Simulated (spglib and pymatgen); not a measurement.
```cif
data_As6ORb12Sn2
_chemical_formula_sum 'Rb12 Sn2 As6 O1'
_space_group_name_H-M_alt 'P-3m1'
_space_group_IT_number 164
_space_group_name_Hall '-P 3 2"'
_cell_length_a 11.98022
_cell_length_b 11.98022
_cell_length_c 6.12374
_cell_angle_alpha 90.000
_cell_angle_beta 90.000
_cell_angle_gamma 120.000
loop_
_atom_site_label
_atom_site_type_symbol
_atom_site_symmetry_multiplicity
_atom_site_Wyckoff_symbol
_atom_site_fract_x
_atom_site_fract_y
_atom_site_fract_z
_atom_site_occupancy
Rb1 Rb 6 i 0.11596 0.23192 0.27117 1
Rb2 Rb 6 i 0.08664 0.54332 0.24940 1
Sn1 Sn 2 d 0.66667 0.33333 0.24884 1
As1 As 6 i 0.41882 0.20941 0.24803 1
O1 O 1 b 0.00000 0.00000 0.50000 1
```

Q: Do the factor-group analysis of the Γ-point phonons.

A: Point group -3m, 21 atoms in the primitive cell, 63 modes. Γ = 7A1g + 3A2g + 10Eg + 3A1u + 8A2u + 11Eu. Acoustic: A2u + Eu. IR active: 7A2u + 10Eu. Raman active: 7A1g + 10Eg. Silent: 3A2g + 3A1u. (Labels as in phonopy's character tables, standard setting.)

The structure is the DFT-relaxed one (GGA, GGA+U or r2SCAN) of Materials Project entry mp-1219774. By spglib and pymatgen, symprec 0.01 Å.
